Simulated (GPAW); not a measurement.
## Collinear magnetic orders of 1 ML Co on Mo(110), 3 substrate layers with GPAW

A self-consistent run ends on one state, which hangs on the start. Several orders of 1 ML Co on Mo(110), 3 substrate layers are started in GPAW and their energies compared.

Calculated with GPAW 26.7.0; PBE; plane waves with GPAW's PAW setups, scalar-relativistic.

**1. The starting structure**

The cell holds 4 atoms: 3 Mo and 1 Co. Its edges and angles: a = 2.725 Å, b = 2.725 Å, c = 20.536 Å, α = 90.0°, β = 90.0°, γ = 109.5°. pseudomorphic film on the substrate's lattice, hard-sphere layer spacings, unrelaxed, 14 A of vacuum. Vacuum lies along c.

**2. Run 1 (ferro +)**

The parallel start comes first: it fits the smallest cell, keeps the most symmetry and shows whether parallel moments form.

order1.py

```python
import json
import numpy as np
from ase import Atoms
from ase.parallel import paropen, parprint
from gpaw import GPAW

atoms = Atoms(['Mo', 'Mo', 'Mo', 'Co'],
    cell=[[1.573415, -2.225145, 0.0],
         [1.573415, 2.225145, 0.0],
         [0.0, 0.0, 20.535987]],
    scaled_positions=[[0.0, 0.0, 0.340865],
         [0.5, 0.5, 0.449218],
         [0.0, 0.0, 0.557572],
         [0.5, 0.5, 0.659135]],
    pbc=True,
    magmoms=[0.0, 0.0, 0.0, 2.0])
atoms.calc = GPAW(mode={'name': 'pw', 'ecut': 500},
    xc='PBE',
    kpts={'size': (14, 14, 1), 'gamma': True},
    occupations={'name': 'fermi-dirac', 'width': 0.05},
    convergence={'density': 1e-05, 'energy': 1e-05},
    maxiter=250,
    symmetry={'tolerance': 1e-4},
    txt='order1.txt')
e = atoms.get_potential_energy(force_consistent=True)
res = {'free_energy': e, 'energy_sigma0': atoms.get_potential_energy(), 'fermi_energy': atoms.calc.get_fermi_level()}
res['moments'] = atoms.get_magnetic_moments().tolist()
res['total'] = atoms.get_magnetic_moment()
parprint('site moments (muB):', np.round(res['moments'], 3))
parprint(f"total moment: {res['total']:.3f} muB")
parprint(f'free energy: {e:.6f} eV')
atoms.calc.write('order1.gpw')
with paropen('results.json', 'w') as f:
    json.dump(res, f)
```

The run is started by

```bash
$ OMP_NUM_THREADS=1 mpirun -n 4 gpaw python order1.py > order1.log
```

Numbers of over 12 decimals in the logs are rounded to 6 here.

What it wrote:

```text
site moments (muB): [ 0.036 -0.011  0.102  1.812]
total moment: 1.956 muB
free energy: -39.305522 eV

--- order1.txt ---
Input parameters:
  mode=PW(ecut=500),
  convergence={'density': 1e-05, 'energy': 1e-05},
  kpts=MonkhorstPack(size=(14, 14, 1), gamma=True),
  maxiter=250,
  occupations=Occupations(name='fermi-dirac', width=0.05),
  symmetry=Symmetry(tolerance=0.0001),
  xc=XC(name='PBE')

Diagonalizing LCAO Hamiltonian
Converting LCAO to pw mode

           Co

       Mo

           Mo

       Mo

Atoms  # Å, Bohr magnetons
|   | symbol |        x |        y |         z |    initial magnetic moments |
|---|--------|----------|----------|-----------|-----------------------------|
| 0 |     Mo | 0.000000 | 0.000000 |  6.999999 | ( 0.0000,  0.0000,  0.0000) |
| 1 |     Mo | 1.573415 | 0.000000 |  9.225135 | ( 0.0000,  0.0000,  0.0000) |
| 2 |     Mo | 0.000000 | 0.000000 | 11.450291 | ( 0.0000,  0.0000,  0.0000) |
| 3 |     Co | 1.573415 | 0.000000 | 13.535988 | ( 0.0000,  0.0000,  2.0000) |

Unit cell  # Å
| periodic |        x |         y |         z |   lengths |     angles |
|----------|----------|-----------|-----------|-----------|------------|
|      yes | 1.573415 | -2.225145 |  0.000000 |  2.725235 |  90.000000 |
|      yes | 1.573415 |  2.225145 |  0.000000 |  2.725235 |  90.000000 |
|      yes | 0.000000 |  0.000000 | 20.535987 | 20.535987 | 109.471225 |

Number of symmetries: 4

BZ-sampling:
  Number of BZ points: 196
  Number of IBZ points: 57

  Monkhorst-Pack size: [14, 14, 1]
  Monkhorst-Pack shift: [0.035714, 0.035714, 0.0]

K-points  # in reciprocal-cell coordinates
|     |                                coordinates |     weight |
|-----|--------------------------------------------|------------|
|   0 | (  0.00000000,   0.00000000,   0.00000000) | 0.00510204 |
|   1 | (  0.07142857,  -0.07142857,   0.00000000) | 0.01020408 |
|   2 | (  0.07142857,   0.00000000,   0.00000000) | 0.02040816 |
|   3 | (  0.07142857,   0.07142857,   0.00000000) | 0.01020408 |
|   4 | (  0.14285714,  -0.14285714,   0.00000000) | 0.01020408 |
|   5 | (  0.14285714,  -0.07142857,   0.00000000) | 0.02040816 |
|   6 | (  0.14285714,   0.00000000,   0.00000000) | 0.02040816 |
|   7 | (  0.14285714,   0.07142857,   0.00000000) | 0.02040816 |
|   8 | (  0.14285714,   0.14285714,   0.00000000) | 0.01020408 |
|   9 | (  0.21428571,  -0.21428571,   0.00000000) | 0.01020408 |
| ... |                                            |            |
|  56 | (  0.50000000,   0.50000000,   0.00000000) | 0.00510204 |

Plane wave coefficients: 3688
Cutoff: 500.0 eV

Spin-components: 2 (collinear spins)
Bands:           36
Projectors:      24
Spin-degeneracy: 1
Datatype:        complex128

Parallelization:
  kpt:    4
  domain: 1
  band:   1

Density:
  Valence electrons: 51.0
  Components: 2
  Grid points: [ 15  15 108]
  Charge: 0.0  # |e|

Potential:
  Grid points: [ 15  15 108]

species:
  Mo:
    name:    Molybdenum
    Z:       42.0
    valence: 14
    core:    28
    charge:  0.0  # [|e|]
    compensation charges:
      type: gauss
      rc: 0.38  # [Å]
      lmax: 2
    cutoffs:
      filter: 2.16  # [Å]
      core: 1.42  # [Å]
    projectors
    | kind |    occ | energy [eV] | rcut [Å] |
    |------|--------|-------------|----------|
    |   4s |  2.000 |     -64.307 |    1.238 |
    |   5s |  1.000 |      -4.084 |    1.238 |
    |   4p |  6.000 |     -38.491 |    1.296 |
    |   5p |  0.000 |      -1.044 |    1.296 |
    |   4d |  5.000 |      -3.754 |    1.296 |
    |    d |        |      23.458 |    1.296 |

    Using partial waves for Mo as LCAO basis

  Co:
    name:    Cobalt
    Z:       27.0
    valence: 9
    core:    18
    charge:  0.0  # [|e|]
    compensation charges:
      type: gauss
      rc: 0.32  # [Å]
      lmax: 2
    cutoffs:
      filter: 1.87  # [Å]
      core: 2.55  # [Å]
    projectors
    | kind |    occ | energy [eV] | rcut [Å] |
    |------|--------|-------------|----------|
    |   4s |  2.000 |      -5.469 |    1.005 |
    |   4p |  0.000 |      -1.277 |    1.058 |
    |   3d |  7.000 |      -8.205 |    1.005 |
    |    s |        |      21.742 |    1.005 |
    |    p |        |      25.934 |    1.058 |
    |    d |        |      19.007 |    1.005 |

    Using partial waves for Co as LCAO basis

Reference energy: -368304.927800  # eV

eigensolver:
  PPCG
  Converge bands: occupied
  niter=2

density mixing:
  MSR1-Mixer
  Pratt-step length: 0.05
  Maximum mixing coefficient: 0.75
  Old densities: 10
  SVD Regularization: 0.005
  Good broyden scale: 1.0
  Trust region scale: 1.0
  Backstep threshold: 4.0
  History deletion threshold: 6.0
  Fourier metric: weight=20.0, sigma=0.015

occupation numbers:
  Fermi-Dirac:
    width: 0.0500  # eV

poisson solver:
  ecut: 4000.0  # eV

xc functional:
  name: PBE with 2 nearest neighbor stencil

convergence criteria:
- Maximum integral of absolute [dens]ity change: 1e-05 electrons / valence electron
- Maximum [total energy] change in last 3 cyles: 1e-05 eV / valence electron
- Maximum integral of absolute [eigenst]ate change: 4e-08 eV^2 / valence electron
maximum number of iterations: 250

SCF iterations
|iter     |      energy | eigst |  dens |  magmom |
|---------|-------------|-------|-------|---------|
|iter:   1|       0s |  -44.382236 | +0.43 |       |  +2.0041|
|iter:   2|       6s |  -54.939615 | -0.73 | -0.77 |  +1.9304|
|iter:   3|      12s |  -42.894148 | -0.92 | -0.57 |  +1.9526|
|iter:   4|      18s |  -41.068793 | -1.25 | -0.82 |  +1.8296|
|iter:   5|      24s |  -40.494329 | -2.15 | -1.01 |  +1.8180|
|iter:   6|      31s |  -39.668138 | -1.43 | -1.08 |  +1.7798|
|iter:   7|      37s |  -39.299444 | -1.45 | -1.27 |  +1.7475|
|iter:   8|      43s |  -39.258766 | -2.35 | -1.52 |  +1.7531|
|iter:   9|      49s |  -39.268560 | -2.40 | -1.64 |  +1.7596|
|iter:  10|      55s |  -39.254364 | -2.77 | -1.65 |  +1.7796|
|iter:  11|      61s |  -39.263692 | -2.98 | -1.81 |  +1.7697|
|iter:  12|      68s |  -39.271676 | -3.34 | -1.99 |  +1.7828|
|iter:  13|      74s |  -39.279217 | -3.66 | -2.31 |  +1.8094|
|iter:  14|      80s |  -39.282605 | -4.02 | -2.21 |  +1.8508|
|iter:  15|      86s |  -39.285446 | -3.55 | -2.27 |  +1.9090|
|iter:  16|      92s |  -39.284771 | -3.57 | -2.44 |  +1.9193|
|iter:  17|      98s |  -39.282995 | -4.05 | -2.45 |  +1.9427|
|iter:  18|     104s |  -39.282921 | -5.11 | -2.99 |  +1.9480|
|iter:  19|     110s |  -39.282945c| -5.67 | -3.52 |  +1.9499|
|iter:  20|     117s |  -39.282949c| -5.99 | -3.54 |  +1.9505|
|iter:  21|     123s |  -39.282967c| -6.43 | -3.87 |  +1.9523|
|iter:  22|     129s |  -39.283005c| -6.57 | -4.10 |  +1.9547|
|iter:  23|     135s |  -39.283004c| -7.03 | -3.67 |  +1.9556|
|iter:  24|     141s |  -39.283013c| -7.49c| -4.29 |  +1.9559|
|iter:  25|     147s |  -39.283018c| -7.80c| -4.47 |  +1.9564|
|iter:  26|     150s |  -39.283020c| -8.44c| -5.06c|  +1.9564|

Converged in 26 steps
Energy contributions relative to reference atoms: (reference = -368304.927800)

Energy contributions:
  Kinetic:         -40.457035
  Coulomb:          23.915884
  Zero:             -0.743192
  External:          0.000000
  Xc:              -21.976174
  Entropy:          -0.045005
  Spinorbit:         0.000000
  ----------------------------
  Free energy:     -39.305522
  Extrapolated:    -39.283020

dipole moment: (-23.519013, 0.000000, 0.018198)  # |e|*Ang

Total magnetic moment: (0.000000, 0.000000, 1.956439)

Local magnetic moments
|        x |        y |         z |
|----------|----------|-----------|
| 0.000000 | 0.000000 |  0.036055 |  # Mo   0
| 0.000000 | 0.000000 | -0.010567 |  # Mo   1
| 0.000000 | 0.000000 |  0.102459 |  # Mo   2
| 0.000000 | 0.000000 |  1.812250 |  # Co   3

Fermi level: 2.595
Eigenvalues  # (at kpt = [0.000, 0.000, 0.000])
| band index |      eig [eV] | occ [0-1] |      eig [eV] | occ [0-1] |
|------------|---------------|-----------|---------------|-----------|
|          0 |       -58.698 |     1.000 |       -58.679 |     1.000 |
|        ... |               |           |               |           |
|         18 |         0.286 |     1.000 |         0.964 |     1.000 |
|         19 |         0.438 |     1.000 |         1.236 |     1.000 |
|         20 |         0.585 |     1.000 |         1.433 |     1.000 |
|         21 |         0.665 |     1.000 |         1.577 |     1.000 |
|         22 |         0.862 |     1.000 |         1.608 |     1.000 |
|         23 |         1.023 |     1.000 |         1.849 |     1.000 |
|         24 |         1.248 |     1.000 |         2.464 |     0.933 |
|         25 |         1.514 |     1.000 |         2.774 |     0.027 |
|         26 |         2.130 |     1.000 |         2.922 |     0.001 |
|         27 |         2.742 |     0.050 |         2.969 |     0.001 |
|         28 |         3.657 |     0.000 |         3.708 |     0.000 |
|         29 |         3.929 |     0.000 |         3.937 |     0.000 |
|         30 |         3.971 |     0.000 |         4.084 |     0.000 |
|         31 |         4.082 |     0.000 |         4.269 |     0.000 |
|         32 |         4.295 |     0.000 |         4.324 |     0.000 |
|         33 |         4.317 |     0.000 |         4.331 |     0.000 |
|        ... |               |           |               |           |
|         35 |         4.853 |     0.000 |         4.881 |     0.000 |

No gap
No difference between direct/indirect transitions
```

It took 2.7 min on 4 MPI ranks of Arm Neoverse V1, shared host; peak memory 1.1 GiB; 11 min of CPU time.

Spin moment in the augmentation sphere by atom:

```csv
atom,spin moment in the augmentation sphere (μB)
Mo1,0.04
Mo2,-0.01
Mo3,0.10
Co4,1.81
```

This step gave:

```yaml
magnetization: 1.956 μB
final_state: ferromagnetic
```

After 26 cycles the largest moment stands at 1.81 μB.

**3. Order 2, typed as antiferro q=(0,1/2,0) +-**

An opposed order shows whether the pairs that it reverses prefer unlike signs.

The cell is doubled to 8 atoms to hold this order. Its mesh is chosen so that both cells sample the same points.

order2.py

```python
import json
import numpy as np
from ase import Atoms
from ase.parallel import paropen, parprint
from gpaw import GPAW

atoms = Atoms(['Mo', 'Mo', 'Mo', 'Mo', 'Mo', 'Mo', 'Co', 'Co'],
    cell=[[1.573415, -2.225145, 0.0],
         [3.14683, 4.45029, 0.0],
         [0.0, 0.0, 20.535987]],
    scaled_positions=[[0.0, 0.0, 0.340865],
         [0.0, 0.5, 0.340865],
         [0.5, 0.25, 0.449218],
         [0.5, 0.75, 0.449218],
         [0.0, 0.0, 0.557572],
         [0.0, 0.5, 0.557572],
         [0.5, 0.25, 0.659135],
         [0.5, 0.75, 0.659135]],
    pbc=True,
    magmoms=[0.0, 0.0, 0.0, 0.0, 0.0, 0.0, 2.0, -2.0])
atoms.calc = GPAW(mode={'name': 'pw', 'ecut': 500},
    xc='PBE',
    kpts={'size': (14, 7, 1), 'gamma': True},
    occupations={'name': 'fermi-dirac', 'width': 0.05},
    convergence={'density': 1e-05, 'energy': 1e-05},
    maxiter=250,
    symmetry={'tolerance': 1e-4},
    txt='order2.txt')
e = atoms.get_potential_energy(force_consistent=True)
res = {'free_energy': e, 'energy_sigma0': atoms.get_potential_energy(), 'fermi_energy': atoms.calc.get_fermi_level()}
res['moments'] = atoms.get_magnetic_moments().tolist()
res['total'] = atoms.get_magnetic_moment()
parprint('site moments (muB):', np.round(res['moments'], 3))
parprint(f"total moment: {res['total']:.3f} muB")
parprint(f'free energy: {e:.6f} eV')
atoms.calc.write('order2.gpw')
with paropen('results.json', 'w') as f:
    json.dump(res, f)
```

The run is started by

```bash
$ OMP_NUM_THREADS=1 mpirun -n 4 gpaw python order2.py > order2.log
```

What it wrote:

```text
site moments (muB): [ 0.     0.    -0.012  0.012 -0.    -0.     1.67  -1.67 ]
total moment: -0.000 muB
free energy: -78.506284 eV

--- order2.txt ---
Input parameters:
  mode=PW(ecut=500),
  convergence={'density': 1e-05, 'energy': 1e-05},
  kpts=MonkhorstPack(size=(14, 7, 1), gamma=True),
  maxiter=250,
  occupations=Occupations(name='fermi-dirac', width=0.05),
  symmetry=Symmetry(tolerance=0.0001),
  xc=XC(name='PBE')

Diagonalizing LCAO Hamiltonian
Converting LCAO to pw mode

                 Co
           Co
             Mo

       Mo
                 Mo

           Mo
             Mo
       Mo

Atoms  # Å, Bohr magnetons
|   | symbol |        x |        y |         z |    initial magnetic moments |
|---|--------|----------|----------|-----------|-----------------------------|
| 0 |     Mo | 0.000000 | 0.000000 |  6.999999 | ( 0.0000,  0.0000,  0.0000) |
| 1 |     Mo | 1.573415 | 2.225145 |  6.999999 | ( 0.0000,  0.0000,  0.0000) |
| 2 |     Mo | 1.573415 | 0.000000 |  9.225135 | ( 0.0000,  0.0000,  0.0000) |
| 3 |     Mo | 3.146830 | 2.225145 |  9.225135 | ( 0.0000,  0.0000,  0.0000) |
| 4 |     Mo | 0.000000 | 0.000000 | 11.450291 | ( 0.0000,  0.0000,  0.0000) |
| 5 |     Mo | 1.573415 | 2.225145 | 11.450291 | ( 0.0000,  0.0000,  0.0000) |
| 6 |     Co | 1.573415 | 0.000000 | 13.535988 | ( 0.0000,  0.0000,  2.0000) |
| 7 |     Co | 3.146830 | 2.225145 | 13.535988 | ( 0.0000,  0.0000, -2.0000) |

Unit cell  # Å
| periodic |        x |         y |         z |   lengths |     angles |
|----------|----------|-----------|-----------|-----------|------------|
|      yes | 1.573415 | -2.225145 |  0.000000 |  2.725235 |  90.000000 |
|      yes | 3.146830 |  4.450290 |  0.000000 |  5.450470 |  90.000000 |
|      yes | 0.000000 |  0.000000 | 20.535987 | 20.535987 | 109.471225 |

Number of symmetries: 1

BZ-sampling:
  Number of BZ points: 98
  Number of IBZ points: 50

  Monkhorst-Pack size: [14, 7, 1]
  Monkhorst-Pack shift: [0.035714, 0.0, 0.0]

Plane wave coefficients: 7359
Cutoff: 500.0 eV

Spin-components: 2 (collinear spins)
Bands:           66
Projectors:      48
Spin-degeneracy: 1
Datatype:        complex128

Parallelization:
  kpt:    4
  domain: 1
  band:   1

Density:
  Valence electrons: 102.0
  Components: 2
  Grid points: [ 15  30 108]
  Charge: 0.0  # |e|

Potential:
  Grid points: [ 15  30 108]

[... setups left out ...]
Reference energy: -736609.855601  # eV

eigensolver:
  PPCG
  Converge bands: occupied
  niter=2

density mixing:
  MSR1-Mixer
  Pratt-step length: 0.05
  Maximum mixing coefficient: 0.75
  Old densities: 10
  SVD Regularization: 0.005
  Good broyden scale: 1.0
  Trust region scale: 1.0
  Backstep threshold: 4.0
  History deletion threshold: 6.0
  Fourier metric: weight=20.0, sigma=0.015

occupation numbers:
  Fermi-Dirac:
    width: 0.0500  # eV

poisson solver:
  ecut: 4000.0  # eV

xc functional:
  name: PBE with 2 nearest neighbor stencil

convergence criteria:
- Maximum integral of absolute [dens]ity change: 1e-05 electrons / valence electron
- Maximum [total energy] change in last 3 cyles: 1e-05 eV / valence electron
- Maximum integral of absolute [eigenst]ate change: 4e-08 eV^2 / valence electron
maximum number of iterations: 250

SCF iterations
|iter     |      energy | eigst |  dens |  magmom |
|---------|-------------|-------|-------|---------|
|iter:   1|       0s |  -88.702068 | +0.51 |       |  +0.0000|
|iter:   2|      24s | -107.758983 | -0.14 | -0.78 |  -0.0000|
|iter:   3|      47s |  -85.633075 | -0.38 | -0.60 |  -0.0000|
|iter:   4|      71s |  -81.914743 | -0.96 | -0.84 |  -0.0000|
|iter:   5|      95s |  -80.853612 | -1.66 | -1.04 |  -0.0000|
|iter:   6|     119s |  -79.285662 | -1.24 | -1.10 |  -0.0000|
|iter:   7|     143s |  -78.536491 | -1.25 | -1.29 |  +0.0000|
|iter:   8|     167s |  -78.434820 | -1.91 | -1.58 |  -0.0000|
|iter:   9|     190s |  -78.438297 | -2.12 | -1.65 |  +0.0000|
|iter:  10|     214s |  -78.428673 | -2.43 | -1.79 |  -0.0000|
|iter:  11|     238s |  -78.421757 | -2.95 | -1.82 |  +0.0000|
|iter:  12|     262s |  -78.448837 | -3.08 | -2.00 |  -0.0000|
|iter:  13|     286s |  -78.450186 | -3.64 | -2.07 |  +0.0000|
|iter:  14|     310s |  -78.458284 | -3.83 | -2.45 |  -0.0000|
|iter:  15|     334s |  -78.461410 | -3.91 | -2.51 |  +0.0000|
|iter:  16|     358s |  -78.462646 | -4.22 | -2.77 |  -0.0000|
|iter:  17|     382s |  -78.462506 | -4.62 | -2.96 |  +0.0000|
|iter:  18|     406s |  -78.462506c| -5.14 | -3.48 |  -0.0000|
|iter:  19|     430s |  -78.462545c| -5.39 | -3.81 |  +0.0003|
|iter:  20|     454s |  -78.462499c| -5.71 | -3.34 |  -0.0002|
|iter:  21|     478s |  -78.462485c| -6.09 | -3.65 |  +0.0000|
|iter:  22|     502s |  -78.462499c| -6.67 | -4.00 |  +0.0000|
|iter:  23|     525s |  -78.462500c| -7.17 | -4.27 |  +0.0000|
|iter:  24|     549s |  -78.462506c| -7.30 | -4.49 |  -0.0000|
|iter:  25|     573s |  -78.462508c| -7.55c| -4.36 |  +0.0000|
|iter:  26|     597s |  -78.462510c| -7.83c| -4.94 |  +0.0000|
|iter:  27|     608s |  -78.462510c| -7.58c| -4.75 |  +0.0000|
|iter:  28|     619s |  -78.462511c| -7.84c| -5.15c|  -0.0000|

Converged in 28 steps
Energy contributions relative to reference atoms: (reference = -736609.855601)

Energy contributions:
  Kinetic:         -81.292511
  Coulomb:          48.095253
  Zero:             -1.484170
  External:          0.000000
  Xc:              -43.737310
  Entropy:          -0.087547
  Spinorbit:         0.000000
  ----------------------------
  Free energy:     -78.506284
  Extrapolated:    -78.462511

dipole moment: (-47.043459, 0.000003, 0.040612)  # |e|*Ang

Total magnetic moment: (0.000000, 0.000000, -0.000000)

Local magnetic moments
|        x |        y |         z |
|----------|----------|-----------|
| 0.000000 | 0.000000 |  0.000000 |  # Mo   0
| 0.000000 | 0.000000 |  0.000000 |  # Mo   1
| 0.000000 | 0.000000 | -0.012492 |  # Mo   2
| 0.000000 | 0.000000 |  0.012492 |  # Mo   3
| 0.000000 | 0.000000 | -0.000000 |  # Mo   4
| 0.000000 | 0.000000 | -0.000000 |  # Mo   5
| 0.000000 | 0.000000 |  1.669507 |  # Co   6
| 0.000000 | 0.000000 | -1.669507 |  # Co   7

Fermi level: 2.606
Eigenvalues  # (at kpt = [0.000, 0.000, 0.000])
| band index |      eig [eV] | occ [0-1] |      eig [eV] | occ [0-1] |
|------------|---------------|-----------|---------------|-----------|
|          0 |       -58.704 |     1.000 |       -58.704 |     1.000 |
|        ... |               |           |               |           |
|         41 |         1.022 |     1.000 |         1.022 |     1.000 |
|         42 |         1.232 |     1.000 |         1.232 |     1.000 |
|         43 |         1.235 |     1.000 |         1.235 |     1.000 |
|         44 |         1.318 |     1.000 |         1.318 |     1.000 |
|         45 |         1.561 |     1.000 |         1.561 |     1.000 |
|         46 |         1.823 |     1.000 |         1.823 |     1.000 |
|         47 |         1.827 |     1.000 |         1.827 |     1.000 |
|         48 |         2.314 |     0.997 |         2.314 |     0.997 |
|         49 |         2.744 |     0.060 |         2.744 |     0.060 |
|         50 |         2.756 |     0.048 |         2.756 |     0.048 |
|         51 |         2.965 |     0.001 |         2.965 |     0.001 |
|         52 |         3.024 |     0.000 |         3.024 |     0.000 |
|         53 |         3.188 |     0.000 |         3.188 |     0.000 |
|         54 |         3.675 |     0.000 |         3.675 |     0.000 |
|         55 |         3.927 |     0.000 |         3.927 |     0.000 |
|         56 |         3.996 |     0.000 |         3.996 |     0.000 |
|        ... |               |           |               |           |
|         65 |         4.874 |     0.000 |         4.874 |     0.000 |

No gap
No difference between direct/indirect transitions
```

Elapsed: 11 min, on 4 MPI ranks; peak memory 2.1 GiB.

Spin moment in the augmentation sphere by atom:

```
atom  spin moment in the augmentation sphere (μB)
 Mo1                                         0.00
 Mo2                                         0.00
 Mo3                                        -0.01
 Mo4                                         0.01
 Mo5                                         0.00
 Mo6                                         0.00
 Co7                                         1.67
 Co8                                        -1.67
```

This step gave:

```yaml
magnetization: 0 μB
final_state: antiferromagnetic
```

It lies 52.4 meV a seeded atom over the first start, and its largest moment is 1.67 μB against 1.81 μB.

(Continued in part 2 of 2.)

[Logs and program files are shortened in this print: banners, set-up blocks, solver, clock and traceback lines can be left out without a mark of their own.]

[Logs are printed without paths, hosts, clocks, repeated set-up lines and the standing remarks that a program may print on its own settings, such as how far it seeks lower states.]

[Hosts, paths, dates, database ids (printed as entryN), source tags and the programs' standing remarks are cut or masked in the printed files.]

[Where a cell is said to come from a database of computed structures, the database is the Materials Project.]
